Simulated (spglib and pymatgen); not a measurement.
## HfVGe in I4/mmm

Space group I4/mmm (No. 139); a = b = 3.6777 Å, c = 14.2938 Å, α = β = γ = 90.00°

| atom | site | symmetry | x | y | z |
|---|---|---|---|---|---|
| Hf | 4e | 4mm | 0.0000 | 0.0000 | 0.3230 |
| V | 4c | mmm. | 0.0000 | 0.5000 | 0.0000 |
| Ge | 4e | 4mm | 0.0000 | 0.0000 | 0.1286 |

Q: Expand the sites to the full conventional cell.

A: 12 atoms, in fractional coordinates:

```json
[
 {"atom": "Hf", "x": "0.0000", "y": "0.0000", "z": "0.3230"},
 {"atom": "Hf", "x": "0.0000", "y": "0.0000", "z": "0.6770"},
 {"atom": "Hf", "x": "0.5000", "y": "0.5000", "z": "0.1770"},
 {"atom": "Hf", "x": "0.5000", "y": "0.5000", "z": "0.8230"},
 {"atom": "V", "x": "0.0000", "y": "0.5000", "z": "0.0000"},
 {"atom": "V", "x": "0.0000", "y": "0.5000", "z": "0.5000"},
 {"atom": "V", "x": "0.5000", "y": "0.0000", "z": "0.0000"},
 {"atom": "V", "x": "0.5000", "y": "0.0000", "z": "0.5000"},
 {"atom": "Ge", "x": "0.0000", "y": "0.0000", "z": "0.1286"},
 {"atom": "Ge", "x": "0.0000", "y": "0.0000", "z": "0.8714"},
 {"atom": "Ge", "x": "0.5000", "y": "0.5000", "z": "0.3714"},
 {"atom": "Ge", "x": "0.5000", "y": "0.5000", "z": "0.6286"}
]
```

The structure is the DFT-relaxed one (GGA, GGA+U or r2SCAN) of Materials Project entry mp-10312. By spglib and pymatgen, symprec 0.01 Å.
